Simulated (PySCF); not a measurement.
Gas-phase reaction: 3 AlH(CH₃)₂ = 3 AlCH₃ + 5 H + C₃H₇ (i-propyl)

Energies from PySCF, thermal terms from the rigid-rotor harmonic-oscillator model, ideal gas at 1 bar. † marks an energy on the PBE0/def2-TZVP geometry and frequencies; other levels use their own. CCSD(T) freezes the core. 6-31G* has spherical d functions here. Open shells (unrestricted): H (multiplicity 2), C₃H₇ (i-propyl) (multiplicity 2); the rest are closed-shell singlets. Methyl groups turn as free rotors in AlH(CH₃)₂. AlH(CH₃)₂, AlCH₃: computed as isolated molecules; such fragments, hydroxides, amides, oligomers or adducts are transient or little studied in the gas. CCSD(T) isn't extrapolated to the basis-set limit. The harmonic model lacks anharmonicity and excited electronic states, which grow with temperature; levels with a mode under 35 cm⁻¹ are left out. Internal rotation in C₃H₇ (i-propyl) is treated as a harmonic vibration of one conformer, which makes the entropy rough.

ΔH° and ΔS° at 298 K: BLYP/def2-TZVP† 1637 kJ, 655 J/K; CCSD(T)/def2-SVP† 1602 kJ, 655 J/K; HF/6-31G* 1336 kJ, 651 J/K; M06-2X/def2-TZVP† 1675 kJ, 655 J/K.

Task: With the heat capacities included, give log10 K (1 bar) at 1000, 1200, 1600, 2000, 2500 K from BLYP/def2-TZVP†, CCSD(T)/def2-SVP†, HF/6-31G*, M06-2X/def2-TZVP†.

Result: 
```tsv
T (K)	BLYP/def2-TZVP†	CCSD(T)/def2-SVP†	HF/6-31G*	M06-2X/def2-TZVP†
1000	-50.0	-48.2	-34.4	-52.0
1200	-35.5	-34.0	-22.6	-37.2
1600	-17.4	-16.2	-7.7	-18.6
2000	-6.5	-5.6	1.3	-7.5
2500	2.2	3.0	8.4	1.4
```
